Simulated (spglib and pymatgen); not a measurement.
```yaml
crystal:
  lattice:
    - [6.47982, 3.74113, 1.88486]
    - [-6.47982, 3.74113, 1.88486]
    - [0.00000, -7.48226, 1.88486]
  atoms:
    - { symbol: Tm, position: [0.02647, 0.40518, 0.27852] }
    - { symbol: Tm, position: [0.97353, 0.59482, 0.72148] }
    - { symbol: Tm, position: [0.27852, 0.02647, 0.40518] }
    - { symbol: Tm, position: [0.72148, 0.97353, 0.59482] }
    - { symbol: Tm, position: [0.40518, 0.27852, 0.02647] }
    - { symbol: Tm, position: [0.59482, 0.72148, 0.97353] }
    - { symbol: Pt, position: [0.00000, 0.00000, 0.00000] }
    - { symbol: Pt, position: [0.50000, 0.50000, 0.50000] }
    - { symbol: Pt, position: [0.06251, 0.22841, 0.55155] }
    - { symbol: Pt, position: [0.93749, 0.77159, 0.44845] }
    - { symbol: Pt, position: [0.55155, 0.06251, 0.22841] }
    - { symbol: Pt, position: [0.44845, 0.93749, 0.77159] }
    - { symbol: Pt, position: [0.22841, 0.55155, 0.06251] }
    - { symbol: Pt, position: [0.77159, 0.44845, 0.93749] }
```

**Question.** What is the symmetry of this crystal? Give space group, standard cell and sites.

**Answer.** Trigonal, point group -3, Pearson symbol hR14; the primitive cell holds 14 atoms. Sites, in one of the equivalent choices of origin:

Space group R-3, hexagonal axes (No. 148); a = 12.9596 Å, b = 12.9596 Å, c = 5.6546 Å, α = 90.00°, β = 90.00°, γ = 120.00°

| atom | site | symmetry | x | y | z |
|---|---|---|---|---|---|
| Tm | 18f | 1 | 0.1685 | 0.2103 | 0.2367 |
| Pt | 3a | -3. | 0.0000 | 0.0000 | 0.0000 |
| Pt | 3b | -3. | 0.0000 | 0.0000 | 0.5000 |
| Pt | 18f | 1 | 0.2707 | 0.0524 | 0.2808 |

Structure: Materials Project mp-1105001, relaxed with DFT. Worked out with spglib and pymatgen to 0.01 Å.
